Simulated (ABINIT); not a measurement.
ABINIT 10.0.3, DFT, PBE, plane waves, JTH v2.0 PBE PAW: K3SbBr6 (from the phase in space group 225, mp-1110924) (K3Br6Sb), 10 atoms. Basis and mesh were picked for this test and aren't claimed converged.

```yaml
cell: 8.39, 8.39, 8.39 Å; 60, 60, 60°
task: scf
ecut: 15 Ha
pawecutdg: 30 Ha
nband: 48
k mesh (ngkpt): 2×2×2
shiftk: 0×0×0
nstep: 100
tolvrs: 1e-09
occopt: 7
tsmear: 0.002 Ha
prtwf: 0
prtden: 0
paral_kgb: 1
ranks over k-points and spins (np_spkpt): 1
ranks over bands (npband): 2
ranks over FFT planes (npfft): 1
bands a rank in one block (bandpp): 24
wfoptalg: 114
nline: 4 (default)
kptopt: 1 (default)
k-points after symmetry: 3
bands: 48
symmetry_operations: 48
```

Settings of this run: diemac = 12, iprcel = 0, dielng = 1.07748, iscf = 12; 2 ranks.

```tsv
iteration	deltaE (Ha)	residm	nres2
1	-2.503E+02	6.841E-04	5.264E+00
2	5.409E-02	3.162E-05	5.998E-01
3	8.582E-04	1.334E-05	1.522E-01
4	2.369E-04	1.850E-05	4.908E-02
5	1.444E-04	3.360E-06	1.857E-02
6	9.713E-05	2.969E-06	7.934E-03
7	5.926E-05	1.537E-06	3.616E-03
8	3.387E-05	6.179E-07	1.708E-03
9	1.850E-05	6.831E-07	8.228E-04
10	9.814E-06	2.120E-07	4.011E-04
11	5.107E-06	1.841E-07	1.970E-04
12	2.625E-06	8.207E-08	9.719E-05
13	1.339E-06	5.829E-08	4.812E-05
14	6.789E-07	3.870E-08	2.389E-05
15	3.431E-07	2.040E-08	1.188E-05
16	1.730E-07	1.469E-08	5.916E-06
17	8.708E-08	7.699E-09	2.950E-06
18	4.379E-08	5.781E-09	1.473E-06
19	2.198E-08	2.955E-09	7.357E-07
20	1.105E-08	2.284E-09	3.679E-07
21	5.565E-09	1.141E-09	1.841E-07
22	2.772E-09	8.968E-10	9.218E-08
23	1.385E-09	4.464E-10	4.618E-08
24	7.087E-10	3.452E-10	2.315E-08
25	3.541E-10	1.785E-10	1.161E-08
26	1.755E-10	1.290E-10	5.825E-09
27	9.419E-11	7.327E-11	2.924E-09
28	3.828E-11	4.641E-11	1.468E-09
29	2.484E-11	3.068E-11	7.373E-10
```

It converged after 29 SCF iterations.

Which change of one setting makes this cycle converge in far fewer steps?

This is not unique; one that fits is iscf = 14 (13 SCF iterations), all else kept. With more settings changed, the fewest of all runs of this system: dielng = 2 bohr, iscf = 17 (default), npulayit = 7 (default), diemix = 0.7 (default) (10). The first change moves the result by: energy under 0.001 meV/atom, pressure under 0.001 GPa. Counts are of single runs.
